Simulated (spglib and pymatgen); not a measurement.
An unreduced description of a crystal follows.

```yaml
crystal:
  lattice:
    - [13.00875, -7.51061, 6.87799]
    - [-8.67250, 0.00000, 6.87799]
    - [13.00875, -7.51061, 0.00000]
  atoms:
    - { symbol: Co, position: [0.55639, 0.02670, 0.56537] }
    - { symbol: Co, position: [0.04959, 0.02670, 0.07217] }
    - { symbol: Co, position: [0.05639, 0.02670, 0.73203] }
    - { symbol: Co, position: [0.54959, 0.02670, 0.23883] }
    - { symbol: Er, position: [0.30299, 0.02670, 0.15210] }
    - { symbol: Er, position: [0.80299, 0.02670, 0.13130] }
    - { symbol: Er, position: [0.30299, 0.02670, 0.67290] }
    - { symbol: Er, position: [0.24059, 0.58910, 0.25610] }
    - { symbol: Er, position: [0.36540, 0.46430, 0.56889] }
    - { symbol: Er, position: [0.74059, 0.58910, 0.23530] }
    - { symbol: Er, position: [0.80299, 0.02670, 0.65210] }
    - { symbol: Er, position: [0.86540, 0.46430, 0.54809] }
    - { symbol: Ga, position: [0.49209, 0.54270, 0.30700] }
    - { symbol: Ga, position: [0.11390, 0.51070, 0.16919] }
    - { symbol: Ga, position: [0.09789, 0.02670, 0.52920] }
    - { symbol: Ga, position: [0.58189, 0.54270, 0.04520] }
    - { symbol: Ga, position: [0.59789, 0.02670, 0.68520] }
    - { symbol: Ga, position: [0.99209, 0.54270, 0.63500] }
    - { symbol: Ga, position: [0.50809, 0.02670, 0.11900] }
    - { symbol: Ga, position: [0.02410, 0.51070, 0.08699] }
    - { symbol: Ga, position: [0.08189, 0.54270, 0.71720] }
    - { symbol: Ga, position: [0.61390, 0.51070, 0.49719] }
    - { symbol: Ga, position: [0.52410, 0.51070, 0.75899] }
    - { symbol: Ga, position: [0.00809, 0.02670, 0.27500] }
```

Problem. What is the symmetry of this crystal? Give space group, standard cell and sites.

Solution. Hexagonal, point group 6/mmm, Pearson symbol hP24; the primitive cell holds 24 atoms. Sites, in one of the equivalent choices of origin:

Space group P6₃/mmc (No. 194); a = b = 8.6725 Å, c = 6.8780 Å, α = β = 90.00°, γ = 120.00°

```csv
atom,site,symmetry,x,y,z
Er,2b,-6m2,0.0000,0.0000,0.2500
Er,6h,mm2,0.0416,0.5208,0.2500
Ga,12k,.m.,0.3440,0.1720,0.0449
Co,4f,3m.,0.6667,0.3333,0.0034
```

Coordinates from mp-1212964 of the Materials Project (computed, not measured). Worked out with spglib and pymatgen to 0.01 Å.
